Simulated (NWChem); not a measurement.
```tsv
	SMILES	formula	geometry optimised at
A	[SiH2]1N=COC1	C2H5NOSi	B3LYP/6-31G* (spherical d)
B	N#CC[SiH2]O	C2H5NOSi	B3LYP/6-31G* (spherical d)
C	O=C/N=C/[SiH3]	C2H5NOSi	B3LYP/6-31G* (spherical d)
D	[SiH3]/N=C/C=O	C2H5NOSi	B3LYP/6-31G* (spherical d)
```

Rank by solvation free energy in water, lowest first, as NWChem gives it at B3LYP/6-31G* with SMD on gas-phase geometries. Flexible species stand in one conformer each, which need not be the lowest.

B (-7.1 kcal/mol), C (-3.7 kcal/mol), A (-2.7 kcal/mol), D (-1.5 kcal/mol)
